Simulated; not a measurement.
# GeN (built on the sites of a database entry of GeP): following an unstable mode, part 2 of 3

Aim: this structure of GeN (built on the sites of a database entry of GeP) is to be tested for unstable modes, and one is followed downhill.

DFT PBEsol, scalar-relativistic, plane waves, PAW.

So far, highest frequency on the path or at a solved wavevector (cm⁻¹): step 2 (response at finite wavevector) 367. Also lowest frequency on the path (cm⁻¹): step 2 -390.

The structure was built from a prototype and need not be the compound's stable phase.

## (5) Energy along the mode, all amplitudes (two of the runs are shown above)

An imaginary frequency means negative curvature, so the energy should fall and then rise again as anharmonic terms take over.

Numbers from this step:

```
depth at the lowest point sampled  : 26.84 meV/atom
largest atomic shift at that point : 0.22 Å
```

Table of energy from the parent by largest atomic shift:

```
largest atomic shift (Å)  energy from the parent (meV/atom)
                   0.000                                  0
                   0.040                              -2.82
                   0.080                              -10.4
                   0.140                              -23.7
                   0.220                              -26.8
                   0.320                               27.7
```

Displacement at unit largest shift by atom:

```
atom   x (Å)  y (Å)   z (Å)   size
 Ge1   0.000  0.000   0.000  0.000
 Ge2   0.000  0.000   0.000  0.000
 Ge3   0.000  0.000   0.000  0.000
 Ge4   0.000  0.000   0.000  0.000
  N5  -0.707  0.000  -0.707  1.000
  N6   0.707  0.000   0.707  1.000
  N7  -0.707  0.000   0.707  1.000
  N8   0.707  0.000  -0.707  1.000
```

The lowest of the steps tried is at 0.22 Å, 26.8 meV/atom below the parent; the bottom of the well need not coincide with a step.

## (6) Relaxation from the frozen mode

Starting from the lowest point found, all atoms and the cell are let go, so that strain and other modes of the same symmetry can join in.

The input, input.yaml:

```yaml
crystal:
  lattice:
    - [0.0, 0.0, -4.7267231179]
    - [4.7267231179, 0.0, 0.0]
    - [2.3633615589, -4.7267231179, -2.3633615589]
  atoms:
    - { symbol: Ge, position: [0.5, 0.5, 0.0] }
    - { symbol: Ge, position: [0.0, 0.0, 0.0] }
    - { symbol: Ge, position: [0.25, 0.75, 0.5] }
    - { symbol: Ge, position: [0.75, 0.25, 0.5] }
    - { symbol: "N", position: [0.4079114881, 0.3420885119, 0.75] }
    - { symbol: "N", position: [0.8420885119, 0.9079114881, 0.75] }
    - { symbol: "N", position: [0.0920885119, 0.5920885119, 0.25] }
    - { symbol: "N", position: [0.6579114881, 0.1579114881, 0.25] }
kpoints:
  mp_grid: { grid: [8, 8, 8] }
hamiltonian:
  xc: pbesol
scf:
  occupations: { method: methfessel_paxton, width: 0.15 }
output:
  forces: true
  stress: true
  eigenvalues: true
relax:
  adjacent_minimum: "off"
  f_tol: 0.002
  max_steps: 120
  cell: { stress_tol: 0.03 }
```

Launch:

```
$ dft run input.yaml --threads 4 --pin off --max-ram 7168MiB --backend cpu --events-out ev --progress --plain --runs-dir out
```

Numbers of over 12 decimals in the logs are rounded to 6 here.

The log of the run:

```text
[...]
Crystal: 8 atoms, lattice volume = 105.604 Å³
Basis set: ecut = 420 eV, 2087 PW (Γ), exchange–correlation on 64×64×80 points (8 copies of the dense FFT grid, shifted against one another)
Bands: 46, of which v1, the nominal top of the filled ones, is band 38 counted from 1 (37 counted from 0)
Symmetry: 8 space group operations
[...]
k-points: 59 of 512 (time reversal used)
[...]
SCF iter   1: F=—  HF=-18524.218208 eV  |F-HF|=—  |Δ(HF+E_count)|=         —  Δρ=1.74e-2  dr2=3.69e-1  ethr=1.77e-3  ⟨swp⟩=5.8  Hψ=9909  notcnv=0
[...]
SCF iter   9: F=-18524.128117 eV  HF=-18524.128117 eV  |F-HF|=2.67e-9  |Δ(HF+E_count)|=   3.38e-8  S|Δr|=    0.00e0  Δρ=3.10e-6  dr2=1.42e-8  ethr=1.32e-10  ⟨swp⟩=7.9  Hψ=8928  notcnv=0
SCF 1 converged in 9 iterations: F = -18524.128117 eV  dr2 = 1.42e-8
[...]
relax step   1: F+E_penalty+E_count = -18524.12811723 eV  Δ(F+E_penalty+E_count) = +0.000e0 eV  max|allowed force component| = 1.144e0 eV/Å  Δτ_max = 0.0000 Å  P = +1.463 GPa  Ω = 105.604 Å³  (9 SCF iters, dr2 threshold 1.00e-7 eV, accepted)
Crystal: 8 atoms, lattice volume = 106.215 Å³
Basis set: ecut = 420 eV, 2091 PW (Γ), exchange–correlation on 64×64×80 points (8 copies of the dense FFT grid, shifted against one another)
[...]
iter 1 solved again at ethr=2.43e-5 eV; its pass at ethr=3.10e-3 eV (dr2=1.85e-2 eV) is discarded
[...]
SCF iter   7: F=-18524.437734 eV  HF=-18524.437734 eV  |F-HF|=2.97e-8  |Δ(HF+E_count)|=   1.62e-7  S|Δr|=    0.00e0  Δρ=9.92e-6  dr2=1.35e-7  ethr=1.05e-9  ⟨swp⟩=5.5  Hψ=10999  notcnv=0
SCF 2 converged in 7 iterations: F = -18524.437734 eV  dr2 = 1.35e-7
relax step   2: F+E_penalty+E_count = -18524.43773392 eV  Δ(F+E_penalty+E_count) = -3.096e-1 eV  max|allowed force component| = 6.734e-1 eV/Å  Δτ_max = 0.0451 Å  P = -0.289 GPa  Ω = 106.215 Å³  energy of the carried Pulay correction = -1.400e-3 eV  (7 SCF iters, dr2 threshold 8.00e-7 eV, accepted)
Crystal: 8 atoms, lattice volume = 105.312 Å³
Basis set: ecut = 420 eV, 2059 PW (Γ), exchange–correlation on 64×64×80 points (8 copies of the dense FFT grid, shifted against one another)
[...]
SCF iter   7: F=-18524.606695 eV  HF=-18524.606695 eV  |F-HF|=3.00e-7  |Δ(HF+E_count)|=   1.17e-6  S|Δr|=    0.00e0  Δρ=1.70e-5  dr2=4.70e-7  ethr=1.05e-9  ⟨swp⟩=6.0  Hψ=10876  notcnv=0
SCF 3 converged in 7 iterations: F = -18524.606695 eV  dr2 = 4.70e-7
[...]
relax step   3: F+E_penalty+E_count = -18524.60669478 eV  Δ(F+E_penalty+E_count) = -1.690e-1 eV  max|allowed force component| = 1.089e-1 eV/Å  Δτ_max = 0.0825 Å  P = -0.402 GPa  Ω = 105.312 Å³  energy of the carried Pulay correction = +6.711e-4 eV  (7 SCF iters, dr2 threshold 8.00e-7 eV, accepted)
[... from here on, the SCF cycles and remarks between the steps are left out ...]
relax step   4: F+E_penalty+E_count = -18524.62715843 eV  Δ(F+E_penalty+E_count) = -2.046e-2 eV  max|allowed force component| = 2.561e-2 eV/Å  Δτ_max = 0.0113 Å  P = +0.331 GPa  Ω = 104.164 Å³  energy of the carried Pulay correction = +3.331e-3 eV  (6 SCF iters, dr2 threshold 8.00e-7 eV, accepted)
relax step   5: F+E_penalty+E_count = -18524.63168370 eV  Δ(F+E_penalty+E_count) = -4.525e-3 eV  max|allowed force component| = 3.310e-2 eV/Å  Δτ_max = 0.0026 Å  P = +0.185 GPa  Ω = 103.948 Å³  energy of the carried Pulay correction = +3.836e-3 eV  (5 SCF iters, dr2 threshold 8.00e-7 eV, accepted)
relax step   6: F+E_penalty+E_count = -18524.62943504 eV  Δ(F+E_penalty+E_count) = +2.249e-3 eV  max|allowed force component| = 9.229e-2 eV/Å  Δτ_max = 0.0120 Å  P = -0.230 GPa  Ω = 104.204 Å³  energy of the carried Pulay correction = +3.238e-3 eV  (6 SCF iters, dr2 threshold 2.06e-7 eV, rejected (line search))
relax step   7: F+E_penalty+E_count = -18524.63246014 eV  Δ(F+E_penalty+E_count) = -7.764e-4 eV  max|allowed force component| = 7.245e-3 eV/Å  Δτ_max = 0.0017 Å  P = +0.018 GPa  Ω = 104.012 Å³  energy of the carried Pulay correction = +3.687e-3 eV  (11 SCF iters, accepted)
relax step   8: F+E_penalty+E_count = -18524.63315085 eV  Δ(F+E_penalty+E_count) = -6.907e-4 eV  max|allowed force component| = 7.276e-3 eV/Å  Δτ_max = 0.0001 Å  P = +0.002 GPa  Ω = 103.884 Å³  energy of the carried Pulay correction = +3.985e-3 eV  (6 SCF iters, dr2 threshold 1.87e-8 eV, accepted)
relax step   9: F+E_penalty+E_count = -18524.63319568 eV  Δ(F+E_penalty+E_count) = -4.483e-5 eV  max|allowed force component| = 4.071e-3 eV/Å  Δτ_max = 0.0012 Å  P = -0.072 GPa  Ω = 103.875 Å³  energy of the carried Pulay correction = +4.006e-3 eV  (6 SCF iters, dr2 threshold 3.31e-9 eV, accepted)
relax step  10: F+E_penalty+E_count = -18524.63333645 eV  Δ(F+E_penalty+E_count) = -1.408e-4 eV  max|allowed force component| = 4.788e-4 eV/Å  Δτ_max = 0.0002 Å  P = -0.002 GPa  Ω = 103.821 Å³  energy of the carried Pulay correction = +4.133e-3 eV  (4 SCF iters, dr2 threshold 1.41e-8 eV, accepted)
relax step  11: F+E_penalty+E_count = -18524.66587738 eV  Δ(F+E_penalty+E_count) = -3.254e-2 eV  max|allowed force component| = 6.468e-4 eV/Å  Δτ_max = 0.0000 Å  P = +0.418 GPa  Ω = 103.821 Å³  stress off target by 7.18e-1 GPa  SCF on the basis re-selected at this cell (its energy is not comparable with the rows above)  (9 SCF iters)
relax step  12: F+E_penalty+E_count = -18524.68416778 eV  Δ(F+E_penalty+E_count) = -1.829e-2 eV  max|allowed force component| = 5.232e-2 eV/Å  Δτ_max = 0.0105 Å  P = +0.038 GPa  Ω = 102.567 Å³  energy of the carried Pulay correction = +3.737e-3 eV  (6 SCF iters, dr2 threshold 8.00e-7 eV, accepted)
relax step  13: F+E_penalty+E_count = -18524.68482093 eV  Δ(F+E_penalty+E_count) = -6.532e-4 eV  max|allowed force component| = 5.667e-3 eV/Å  Δτ_max = 0.0089 Å  P = +0.064 GPa  Ω = 102.635 Å³  energy of the carried Pulay correction = +3.541e-3 eV  (5 SCF iters, dr2 threshold 1.71e-7 eV, accepted)
relax step  14: F+E_penalty+E_count = -18524.68463060 eV  Δ(F+E_penalty+E_count) = +1.903e-4 eV  max|allowed force component| = 2.414e-3 eV/Å  Δτ_max = 0.0014 Å  P = +0.005 GPa  Ω = 102.714 Å³  energy of the carried Pulay correction = +3.329e-3 eV  (6 SCF iters, dr2 threshold 1.10e-8 eV, accepted)
relax step  15: F+E_penalty+E_count = -18524.68461757 eV  Δ(F+E_penalty+E_count) = +1.303e-5 eV  max|allowed force component| = 5.616e-4 eV/Å  Δτ_max = 0.0003 Å  P = -0.008 GPa  Ω = 102.721 Å³  energy of the carried Pulay correction = +3.313e-3 eV  (5 SCF iters, dr2 threshold 3.64e-10 eV, accepted)
relax step  16: F+E_penalty+E_count = -18524.68621798 eV  Δ(F+E_penalty+E_count) = -1.600e-3 eV  max|allowed force component| = 7.233e-4 eV/Å  Δτ_max = 0.0000 Å  P = +0.017 GPa  Ω = 102.721 Å³  stress off target by 1.76e-1 GPa  SCF on the basis re-selected at this cell (its energy is not comparable with the rows above)  (8 SCF iters)
relax step  17: F+E_penalty+E_count = -18524.68887398 eV  Δ(F+E_penalty+E_count) = -2.656e-3 eV  max|allowed force component| = 4.193e-3 eV/Å  Δτ_max = 0.0080 Å  P = -0.018 GPa  Ω = 102.106 Å³  energy of the carried Pulay correction = +1.780e-3 eV  (6 SCF iters, dr2 threshold 7.75e-8 eV, accepted)
relax step  18: F+E_penalty+E_count = -18524.68551022 eV  Δ(F+E_penalty+E_count) = +3.364e-3 eV  max|allowed force component| = 9.248e-2 eV/Å  Δτ_max = 0.0089 Å  P = -0.081 GPa  Ω = 102.486 Å³  energy of the carried Pulay correction = +7.552e-4 eV  (7 SCF iters, dr2 threshold 1.10e-8 eV, rejected (line search))
relax step  19: F+E_penalty+E_count = -18524.68877468 eV  Δ(F+E_penalty+E_count) = +9.930e-5 eV  max|allowed force component| = 1.044e-3 eV/Å  Δτ_max = 0.0011 Å  P = +0.001 GPa  Ω = 102.191 Å³  energy of the carried Pulay correction = +1.531e-3 eV  (10 SCF iters, accepted)
relax step  20: F+E_penalty+E_count = -18524.68851445 eV  Δ(F+E_penalty+E_count) = +2.602e-4 eV  max|allowed force component| = 3.001e-4 eV/Å  Δτ_max = 0.0015 Å  P = +0.002 GPa  Ω = 102.302 Å³  energy of the carried Pulay correction = +1.214e-3 eV  (6 SCF iters, dr2 threshold 4.63e-9 eV, accepted)
relax step  21: F+E_penalty+E_count = -18524.68765649 eV  Δ(F+E_penalty+E_count) = +8.580e-4 eV  max|allowed force component| = 2.948e-4 eV/Å  Δτ_max = 0.0000 Å  P = -0.010 GPa  Ω = 102.302 Å³  stress off target by 6.18e-2 GPa  SCF on the basis re-selected at this cell (its energy is not comparable with the rows above)  (6 SCF iters)
relax step  22: F+E_penalty+E_count = -18524.68813594 eV  Δ(F+E_penalty+E_count) = -4.795e-4 eV  max|allowed force component| = 2.295e-4 eV/Å  Δτ_max = 0.0017 Å  P = +0.001 GPa  Ω = 102.163 Å³  energy of the carried Pulay correction = +3.953e-4 eV  (6 SCF iters, dr2 threshold 9.54e-9 eV, accepted)
[...]
SCF iter   6: F=-18524.687816 eV  HF=-18524.687816 eV  |F-HF|=3.64e-12  |Δ(HF+E_count)|=  3.64e-12  S|Δr|=    0.00e0  Δρ=6.35e-8  dr2=1.85e-12  ethr=1.00e-12  ⟨swp⟩=5.0  Hψ=10433  notcnv=0
SCF 23 converged in 6 iterations: F = -18524.687816 eV  dr2 = 1.85e-12
relax step  23: F+E_penalty+E_count = -18524.68781627 eV  Δ(F+E_penalty+E_count) = +3.197e-4 eV  max|allowed force component| = 1.919e-4 eV/Å  Δτ_max = 0.0000 Å  P = -0.002 GPa  Ω = 102.163 Å³  stress off target by 1.54e-2 GPa  SCF on the basis re-selected at this cell (its energy is not comparable with the rows above)  (6 SCF iters)
[...]
SCF converged after 6 iterations
[...]
Free energy (F): -18524.687816 eV
[...]
Internal energy: -18524.692063 eV  (E = F + TS)
E sigma→0 (E₀):  -18524.688878 eV
Entropy (-TS):   0.004247 eV (0.531 meV/atom)
Fermi energy:    11.356964 eV
[...]
--- Forces (eV/Å), atoms counted from 1 ---
  atom   1  Ge    -0.00000000    -0.00000000     0.00000000
  atom   2  Ge    -0.00000000    -0.00000000     0.00000000
  atom   3  Ge    -0.00000000    -0.00000000     0.00000000
  atom   4  Ge    -0.00000000    -0.00000000     0.00000000
  atom   5  N     -0.00008258    -0.00019190    -0.00008258
  atom   6  N      0.00008258    -0.00019190     0.00008258
  atom   7  N     -0.00008258     0.00019190     0.00008258
  atom   8  N      0.00008258     0.00019190    -0.00008258
  max |Σ_I F_I| component: 7.00e-16 eV/Å
--- Stress (GPa, compression-positive) ---
        0.004455      -0.000000       0.000000
       -0.000000      -0.015357       0.000000
        0.000000       0.000000       0.004455
  P = ⅓ Tr σ = -0.0021 GPa (-0.021 kbar)
--- Band table (eV; the first three rows and the last of 59) ---
  k-point 0: bands = [... 34 lower, 7.9474, 8.1860, 8.4233, 8.9542, 10.9954, 14.7384, 14.7519, 14.7519, ... 4 higher]
  k-point 1: bands = [... 34 lower, 7.8072, 7.8072, 8.6553, 9.5616, 11.3886, 14.3309, 14.3309, 14.6206, ... 4 higher]
  k-point 2: bands = [... 34 lower, 7.4646, 7.4646, 8.8685, 10.5476, 12.0912, 13.3320, 13.3320, 13.5350, ... 4 higher]
  k-point 58: bands = [... 34 lower, 7.3907, 7.3907, 9.2044, 10.8481, 10.8481, 12.3279, 14.0562, 14.0562, ... 4 higher]
--- Relaxed structure (19 steps of the walk, 17 accepted, 4 SCFs on fresh bases) ---
  F+E_penalty+E_count = -18524.68781627 eV   max|allowed force component| = 1.919e-4 eV/Å   (the final SCF, on the basis selected at the relaxed cell)
  cell:  # Å, volume = 102.1632 Å³
    - [0, -2.7476139964808108e-11, -5.194864]
    - [5.194864, -2.7476118435387798e-11, 0]
    - [2.597432, -3.785699, -2.597432]
  atoms:
    - { symbol: Ge, position: [0.500000, 0.5, -2.4158518749635204e-19] }
    - { symbol: Ge, position: [0, 0, -2.4158518777848513e-19] }
    - { symbol: Ge, position: [0.250000, 0.750000, 0.500000] }
    - { symbol: Ge, position: [0.750000, 0.250000, 0.500000] }
    - { symbol: N, position: [0.398104, 0.321329, 0.780567] }
    - { symbol: N, position: [0.821329, 0.898104, 0.780567] }
    - { symbol: N, position: [0.101896, 0.601896, 0.219433] }
    - { symbol: N, position: [0.678671, 0.178671, 0.219433] }
```

Elapsed: 3.3 min, on 4 threads of Arm Neoverse V1, shared host; peak memory 0.6 GiB; 13 min of CPU time.

Relaxation path (22 of 23):

```
step  energy less that of the first step (eV)  largest force component (eV/Å)  pressure (GPa)  volume (Å³)
   1                                   0.0000                          1.1442            1.46       105.60
   2                                  -0.3096                          0.6734           -0.29       106.21
   3                                  -0.4786                          0.1089           -0.40       105.31
   4                                  -0.4990                          0.0256            0.33       104.16
   5                                  -0.5036                          0.0331            0.19       103.95
   6                                  -0.5013                          0.0923           -0.23       104.20
   7                                  -0.5043                          0.0072            0.02       104.01
   8                                  -0.5050                          0.0073            0.00       103.88
   9                                  -0.5051                          0.0041           -0.07       103.87
  10                                  -0.5052                          0.0005            0.00       103.82
 11*                                  -0.5378                          0.0006            0.42       103.82
  13                                  -0.5567                          0.0057            0.06       102.63
  14                                  -0.5565                          0.0024            0.01       102.71
  15                                  -0.5565                          0.0006           -0.01       102.72
 16*                                  -0.5581                          0.0007            0.02       102.72
  17                                  -0.5608                          0.0042           -0.02       102.11
  18                                  -0.5574                          0.0925           -0.08       102.49
  19                                  -0.5607                          0.0010            0.00       102.19
  20                                  -0.5604                          0.0003            0.00       102.30
 21*                                  -0.5595                          0.0003           -0.01       102.30
  22                                  -0.5600                          0.0002            0.00       102.16
 23*                                  -0.5597                          0.0002            0.00       102.16
```

Relaxation steps marked * repeat the geometry before them on a plane-wave basis chosen anew for their cell, so energy and pressure can jump there. Other such steps can lie between the rows shown. Relaxation steps 6, 18 were tried and not accepted.

The run keeps the 8 symmetry operations that it works with, so distortions that break them were not tested.

```
     cell as run  before  after  change
           a (Å)   4.727  5.195  +9.9 %
           b (Å)   4.727  5.195  +9.9 %
           c (Å)   5.789  5.275  -8.9 %
           α (°)   65.91  60.50  -8.2 %
           β (°)   65.91  60.50  -8.2 %
volume (Å³/atom)   13.20  12.77  -3.3 %
```

The atoms that moved most (Å, as changes of fractional coordinates times the final cell):

```
atom      dx      dy      dz  length
  N5  -0.028  -0.116  -0.028   0.123
  N7  -0.028   0.116   0.028   0.123
  N8   0.028   0.116  -0.028   0.123
  N6   0.028  -0.116   0.028   0.123
```

The relaxed structure:

```xyz
8
Lattice="0.0000 0.0000 -5.1949 5.1949 0.0000 0.0000 2.5974 -3.7857 -2.5974" Properties=species:S:1:pos:R:3 pbc="T T T"
Ge    2.5974    0.0000   -2.5974
Ge    0.0000    0.0000    0.0000
Ge    5.1949   -1.8928   -2.5974
Ge    2.5974   -1.8928   -5.1949
N     3.6967   -2.9550   -4.0956
N     6.6930   -2.9550   -6.2942
N     3.6967   -0.8307   -1.0993
N     1.4981   -0.8307   -4.0956
```

This step gave:

```
pressure        : -0.002149 GPa
volume per atom : 12.77 Å³
```

The distorted start has space group I-42m; the relaxation ends in I-42m.

## (7) The new phase in its own primitive cell

The relaxed structure is symmetrised, reduced to its primitive cell and relaxed tightly, as its phonons need.

The input, input.yaml:

```yaml
crystal:
  lattice:
    - [-2.5974322313, 2.5974322313, 3.7856990267]
    - [2.5974322313, -2.5974322313, 3.7856990267]
    - [2.5974322313, 2.5974322313, -3.7856990267]
  atoms:
    - { symbol: Ge, position: [0.25, 0.75, 0.5] }
    - { symbol: Ge, position: [0.75, 0.25, 0.5] }
    - { symbol: Ge, position: [0.5, 0.5, 0.0] }
    - { symbol: Ge, position: [0.0, 0.0, 0.0] }
    - { symbol: "N", position: [0.9286705359, 0.9286705359, 0.5767744369] }
    - { symbol: "N", position: [0.351896099, 0.351896099, 0.4232255631] }
    - { symbol: "N", position: [0.0713294641, 0.648103901, 0.0] }
    - { symbol: "N", position: [0.648103901, 0.0713294641, 0.0] }
kpoints:
  mp_grid: { grid: [8, 8, 8] }
hamiltonian:
  xc: pbesol
scf:
  occupations: { method: methfessel_paxton, width: 0.15 }
output:
  forces: true
  stress: true
  eigenvalues: true
relax:
  adjacent_minimum: "off"
  f_tol: 0.001
  max_steps: 60
  cell: { stress_tol: 0.01 }
```

The log of the run:

```text
[...]
Crystal: 8 atoms, lattice volume = 102.163 Å³
Basis set: ecut = 420 eV, 1989 PW (Γ), exchange–correlation on 72×72×72 points (8 copies of the dense FFT grid, shifted against one another)
Bands: 46, of which v1, the nominal top of the filled ones, is band 38 counted from 1 (37 counted from 0)
Symmetry: 8 space group operations
[...]
k-points: 59 of 512 (time reversal used)
[...]
- [2.598266, 2.598266, -3.782002]
  atoms:
    - { symbol: Ge, position: [0.250000, 0.75, 0.5] }
    - { symbol: Ge, position: [0.75, 0.250000, 0.5] }
    - { symbol: Ge, position: [0.500000, 0.500000, 0] }
    - { symbol: Ge, position: [0, 0, 0] }
    - { symbol: N, position: [0.928741, 0.928741, 0.576806] }
    - { symbol: N, position: [0.351934, 0.351934, 0.423194] }
    - { symbol: N, position: [0.071259, 0.648066, 0.0] }
    - { symbol: N, position: [0.648066, 0.071259, 0.0] }
[key lines of the parts left out:]
SCF converged after 5 iterations
Free energy (F): -18524.687840 eV
Fermi energy:    11.360142 eV
P = ⅓ Tr σ = -0.0024 GPa (-0.024 kbar)
```

Wall time 32 s (4 threads); peak memory 0.55 GiB; 2.1 min of CPU time.

Little changed from the start: no atom moved by 0.005 Å and no cell edge by 0.1 %.

This step gave:

```
pressure : -0.002420 GPa
```

The largest force component left is 0.081 meV/Å and the pressure is -0.002 GPa, within the tolerances set. The cell now holds 12.77 Å³/atom.

(Continued in part 3 of 3.)

[Logs are printed without paths, hosts, clocks, repeated set-up lines and the standing remarks that a program may print on its own settings, such as how far it seeks lower states.]

[Hosts, paths, dates, database ids (printed as entryN), source tags and the programs' standing remarks are cut or masked in the printed files.]
